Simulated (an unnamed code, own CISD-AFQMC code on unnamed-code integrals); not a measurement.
OSi, SMILES `[O+]#[Si-]` (lower singlet) (charge 0, multiplicity 1). This singlet lies 3.87 eV below the relaxed triplet at the level frozen-core full CI/6-31g // B3LYP-D3(BJ)/def2-TZVP (unnamed code).

Z-matrix (Å, degrees):
```
O
Si 1 1.5131
```
Charge 0, multiplicity 1.

Frozen-core correlation energies in cc-pVTZ at a geometry from B3LYP-D3(BJ)/def2-TZVP, on an HF energy of -363.83868 Ha (<S^2> = 0.00). Wave-function levels are from the unnamed code, the walk from an own CISD-AFQMC code on the unnamed code integrals (time step 0.005/Ha, trial state from CCSD amplitudes, largest double 0.07).

```json
[
 {"level": "MP2", "correlation energy (mHa)": "-336.8"},
 {"level": "CCSD", "correlation energy (mHa)": "-338.4"},
 {"level": "CCSD(T)", "correlation energy (mHa)": "-356.1"},
 {"level": "CCSDT(Q)", "correlation energy (mHa)": "-358.1"}
]
```

### Question
What correlation energy does phaseless AFQMC give, and where does it lie among these levels?

### Answer
-356.7 ± 0.4 mHa (one standard error). AFQMC minus each level: MP2 -19.9 mHa, CCSD -18.3 mHa, CCSD(T) -0.6 mHa, CCSDT(Q) +1.4 mHa.
